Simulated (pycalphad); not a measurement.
All values are pycalphad results on the COST 507 light-alloy database (1999) (1 atm), not direct measurements. These are 1990s assessments: newer ones move some temperatures and phases. Amounts are mole fractions of atoms.

### Question
Give the equilibrium state of Al-96.9Ce (at.%) at 900 K.

### Answer
fcc, fraction 0.745, with >99.99 Ce at.%; liquid, fraction 0.255, with 87.8 Ce at.%.

### Question
Give the equilibrium state of Al-96.9Ce (at.%) at 850 K.

### Answer
fcc, fraction 0.876, with >99.99 Ce at.%; AL_CEND3H, fraction 0.124, with 75.0 Ce at.%.

Database names, with the compositions (at.%) that they take in these runs: AL_CEND3H: Ce 75 Al 25.
